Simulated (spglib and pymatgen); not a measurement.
Space group R-3, hexagonal axes (No. 148); a = b = 4.9474 Å, c = 13.5443 Å, α = β = 90.00°, γ = 120.00°

```json
[
 {"atom": "Li", "site": "3b", "symmetry": "-3.", "x": "0.0000", "y": "0.0000", "z": "0.5000"},
 {"atom": "Ir", "site": "3a", "symmetry": "-3.", "x": "0.0000", "y": "0.0000", "z": "0.0000"},
 {"atom": "F", "site": "18f", "symmetry": "1", "x": "0.0259", "y": "0.3244", "z": "0.0817"}
]
```

Which reflections appear in the electron diffraction pattern down [210]?

one of each Friedel pair, out to 0.97 1/Å (kinematic intensities, thin crystal, no double diffraction; above 0.5 % of the strongest):

| hkl | g (1/Å) | d (Å) | I (%) |
|---|---|---|---|
| 003 | 0.221 | 4.515 | 46 |
| 1 -2 0 | 0.404 | 2.474 | 10 |
| 1 -2 -3 | 0.461 | 2.169 | 100 |
| 1 -2 6 | 0.600 | 1.667 | 47 |
| 1 -2 -6 | 0.600 | 1.667 | 55 |
| 009 | 0.664 | 1.505 | 9.9 |
| 1 -2 9 | 0.778 | 1.286 | 44 |
| 2 -4 0 | 0.809 | 1.237 | 3.2 |
| 2 -4 3 | 0.838 | 1.193 | 31 |
| 0 0 12 | 0.886 | 1.129 | 42 |
| 2 -4 6 | 0.922 | 1.085 | 20 |
| 2 -4 -6 | 0.922 | 1.085 | 17 |
| 1 -2 12 | 0.974 | 1.027 | 2.5 |
| 1 -2 -12 | 0.974 | 1.027 | 0.9 |

Coordinates from mp-11172 of the Materials Project (computed, not measured). Analysis: spglib and pymatgen, 0.01 Å.
